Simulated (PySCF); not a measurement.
Gas-phase reaction: Ge₂H₆ → 2 GeH₂ + H₂

Computed with PySCF and rigid-rotor harmonic-oscillator thermochemistry at 1 bar. † marks an energy on the PBE0/def2-TZVP geometry and frequencies. CCSD(T) freezes the core. All species are closed-shell singlets. B3LYP is the form with VWN-RPA correlation. Ge: all electrons, no relativistic terms. GeH₂: computed as isolated molecules; such fragments, hydroxides, amides, oligomers or adducts are transient or little studied in the gas. CCSD(T) isn't extrapolated to the basis-set limit; its ΔH°(298 K) is 357.4 kJ in def2-SVP and 373.9 kJ in def2-TZVPP. The harmonic model lacks anharmonicity and excited electronic states, which grow with temperature; levels with a mode under 35 cm⁻¹ are left out. Internal rotation in Ge₂H₆ is treated as a harmonic vibration of one conformer, which makes the entropy rough.

ΔH° and ΔS° at 298 K: B3LYP/def2-TZVP† 322 kJ, 271 J/K; CCSD(T)/def2-SVP† 357 kJ, 271 J/K; CCSD(T)/def2-TZVPP† 374 kJ, 271 J/K.

Question: With the heat capacities included, give log10 K (1 bar) at 600, 800, 1000, 1800, 2000 K from B3LYP/def2-TZVP†, CCSD(T)/def2-SVP†, CCSD(T)/def2-TZVPP†.

Answer: 
```json
[
 {"T (K)": "600", "B3LYP/def2-TZVP†": "-13.8", "CCSD(T)/def2-SVP†": "-16.9", "CCSD(T)/def2-TZVPP†": "-18.3"},
 {"T (K)": "800", "B3LYP/def2-TZVP†": "-6.8", "CCSD(T)/def2-SVP†": "-9.1", "CCSD(T)/def2-TZVPP†": "-10.2"},
 {"T (K)": "1000", "B3LYP/def2-TZVP†": "-2.7", "CCSD(T)/def2-SVP†": "-4.5", "CCSD(T)/def2-TZVPP†": "-5.4"},
 {"T (K)": "1800", "B3LYP/def2-TZVP†": "4.5", "CCSD(T)/def2-SVP†": "3.5", "CCSD(T)/def2-TZVPP†": "3.0"},
 {"T (K)": "2000", "B3LYP/def2-TZVP†": "5.3", "CCSD(T)/def2-SVP†": "4.4", "CCSD(T)/def2-TZVPP†": "4.0"}
]
```
